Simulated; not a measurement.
**Quick settings and what they miss: Ge2Sb2Te5 (P1, 9 atoms in the cell)**

Self-consistent single point.

```
Ge2Sb2Te5
1.0
    4.29406     0.00000     0.00000
   -2.14703     3.71876     0.00000
    0.00000     0.00000    17.10135
Ge Sb Te
2 2 5
Direct
  0.34779   0.67176   0.90247
  0.68206   0.33420   0.09994
  0.99470   0.01977   0.67483
  0.00199   0.98234   0.32519
  0.98180   0.01636   0.00167
  0.66290   0.32195   0.79932
  0.31627   0.65988   0.19467
  0.34411   0.65909   0.57706
  0.66838   0.33465   0.42484
```

Computed with PBEsol, default PAW files made with PBE (plane waves).

Base settings: basis.ecutwfc = 30.9 Ry; kpoints.mp_grid.grid = 5 5 1; kpoints.mp_grid.shift = 0.5 0.5 0.5; hamiltonian.xc = pbesol; hamiltonian.pseudopotentials = {kind: paw} (the program's default PAW files); scf.occupations.method = gaussian; scf.occupations.width = 0.0037 Ry.

Tight run (finer mesh or higher cutoff; not a proven limit): basis.ecutwfc: 30.9 Ry → 43.4 Ry; kpoints.mp_grid.grid: 5 5 1 → 7 7 2; scf.convergence.dr2_threshold: default (1e-07 eV) → 1e-09 eV. It gave top of the valence band (on the code's own zero) 8.78 eV; gap on the k-point mesh 0.59 eV; pressure -2.09 GPa; largest force (vector length) 0.812 eV/Å.

Quick runs, as changes from the base:
- A: the base itself
- B: basis.ecutwfc: 30.9 Ry → 18.4 Ry; kpoints.mp_grid.grid: 5 5 1 → 3 3 3; scf.convergence.dr2_threshold: default (1e-07 eV) → 0.001 eV
- C: basis.ecutwfc: 30.9 Ry → 15.4 Ry; kpoints.mp_grid.grid: 5 5 1 → 2 2 2
- D: basis.ecutwfc: 30.9 Ry → 18.4 Ry; kpoints.mp_grid.grid: 5 5 1 → 1 1 1; scf.occupations.method: gaussian → methfessel_paxton; scf.occupations.width: 0.0037 Ry → 0.0147 Ry
- E: basis.ecutwfc: 30.9 Ry → 15.4 Ry; kpoints.mp_grid.grid: 5 5 1 → 4 4 4; scf.occupations.method: gaussian → fermi_dirac; scf.occupations.width: 0.0037 Ry → 0.0367 Ry; scf.convergence.dr2_threshold: default (1e-07 eV) → 0.0001 eV

Energies are extrapolated to zero smearing width, which holds to low order in the width alone.

Dashes: gap of D, E, left out as unsure on this mesh or at this smearing.

Gaps are read on each run's own mesh, which may miss the band edges.

The count of work is k-points × plane waves × bands × iterations; it is no time. 

Pressures in the table are the program's without its Pulay estimate, at a fixed set of plane waves; the tight run's value above holds the estimate.

The starting cell comes from a database of computed structures (which also holds hypothetical and non-ambient phases and stackings), without a prior relaxation at this level. Its atoms were displaced at random from the sites of space group no. 164. Spin-orbit coupling is off. The shifted mesh does not hold Γ, so a gap read on it misses any band edge there.

| run | energy less tight (meV/atom) | pressure less tight (GPa) | largest miss in a force vector (eV/Å) | gap on the mesh less tight (eV) | count of work / tight |
|---|---|---|---|---|---|
| A | 0.1 | -0.05 | 0.062 | -0.070 | 0.11 |
| B | 955.6 | -38.78 | 0.131 | -0.109 | 0.037 |
| C | 5537.2 | -171.64 | 0.515 | 0.194 | 0.014 |
| D | 100.0 | -48.52 | 0.742 | – | 0.0049 |
| E | 5678.2 | -170.34 | 0.457 | – | 0.076 |

The base run finds a smaller gap than the tight one, whose mesh may miss a band edge.

Among the runs at the tight run's level, the energy misses run from 0.1 to 5678.2 meV/atom.

Left out of this page: 1 run of the series outside the window shown, repeating another row's setting, or not comparable.

Keys are those of the program.
